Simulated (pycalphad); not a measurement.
Source of the numbers: pycalphad with the COST 507 light-alloy database (1999); pressure 1 atm. These are 1990s assessments: newer ones move some temperatures and phases. Phase fractions are per mole of atoms.

**Question.** Give the equilibrium state of Al-0.27Sn-10.36Zn (at.%) at 420 K.

**Answer.** fcc, fraction 0.924, with <0.01 Sn, 3.3 Zn at.%; hcp (Zn), fraction 0.074, with 0.02 Sn, 99.70 Zn at.%; bct (Sn), fraction 0.003, with 99.24 Sn, 0.44 Zn at.%.

**Question.** Give the equilibrium state of Al-0.27Sn-10.36Zn (at.%) at 540 K.

**Answer.** fcc, fraction 0.996, with 0.01 Sn, 10.3 Zn at.%; liquid, fraction 0.004, with 69.8 Sn, 26.7 Zn at.%.
